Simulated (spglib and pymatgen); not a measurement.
Fe5Te6(ClO9)2: a form to analyse

```cif
data_Cl2Fe5O18Te6
_chemical_formula_sum 'Fe5 Te6 Cl2 O18'
_space_group_name_H-M_alt 'P-1'
_space_group_IT_number 2
_space_group_name_Hall '-P 1'
_cell_length_a 4.97610
_cell_length_b 9.36194
_cell_length_c 10.63964
_cell_angle_alpha 106.042
_cell_angle_beta 90.800
_cell_angle_gamma 104.021
loop_
_atom_site_label
_atom_site_type_symbol
_atom_site_symmetry_multiplicity
_atom_site_Wyckoff_symbol
_atom_site_fract_x
_atom_site_fract_y
_atom_site_fract_z
_atom_site_occupancy
Fe1 Fe 2 i 0.29310 0.58610 0.04580 1
Fe2 Fe 2 i 0.50810 0.08420 0.80170 1
Fe3 Fe 1 b 0.00000 0.00000 0.50000 1
Te1 Te 2 i 0.18040 0.35050 0.70280 1
Te2 Te 2 i 0.08840 0.19880 0.06930 1
Te3 Te 2 i 0.59050 0.23400 0.39280 1
Cl1 Cl 2 i 0.23910 0.44680 0.36790 1
O1 O 2 i 0.54280 0.70960 0.20970 1
O2 O 2 i 0.09540 0.84180 0.33400 1
O3 O 2 i 0.36950 0.38350 0.05600 1
O4 O 2 i 0.21200 0.05780 0.93060 1
O5 O 2 i 0.72860 0.05220 0.37600 1
O6 O 2 i 0.41420 0.12390 0.22090 1
O7 O 2 i 0.06180 0.46690 0.86910 1
O8 O 2 i 0.29890 0.18140 0.49970 1
O9 O 2 i 0.20380 0.78200 0.04530 1
```

Compute the powder pattern for Mo Kα radiation (λ = 0.71073 Å).

Simulated powder pattern, Mo Kα, λ = 0.71073 Å (kinematic, ideal powder, no thermal factors, no anomalous dispersion; the 30 strongest lines at most, above 1 %, up to 2θ = 45°):

```csv
2θ (°),d (Å),I/Imax (%),hkl
9.07,4.495,18,(0 -2 1)
9.37,4.349,20,(020)
9.68,4.210,26,(101)
9.72,4.196,14,(-1 1 1)
11.15,3.659,43,(-1 0 2)
11.30,3.608,55,(1 -1 2)
12.01,3.396,16,(003)
12.04,3.388,100,(1 1 -2)
12.32,3.311,80,(1 -2 2)
13.48,3.028,27,(0 -3 1)
14.11,2.893,67,(013)
14.84,2.752,22,(1 -3 2)
15.65,2.610,57,(121)
15.88,2.573,59,(-1 3 1)
16.08,2.540,20,(0 -2 4)
16.43,2.487,47,(2 -1 0)
18.06,2.264,17,(0 -4 1)+(0 -3 4)
21.05,1.945,14,(2 2 -1)+(033)
21.57,1.899,15,(2 -4 1)
21.71,1.887,20,(203)
21.73,1.885,27,(-2 2 3)
22.45,1.826,16,(-1 1 5)
22.52,1.820,36,(105)+(1 4 -3)
22.84,1.795,20,(2 1 -4)
22.91,1.790,18,(1 -5 3)
23.30,1.760,19,(2 -3 4)
27.08,1.518,18,(052)
27.44,1.498,20,(134)+(1 -6 0)
28.07,1.465,18,(311)
28.47,1.445,18,(-3 4 1)
```

Structure: Materials Project mp-645953, relaxed with DFT. Analysis: spglib and pymatgen, 0.01 Å.
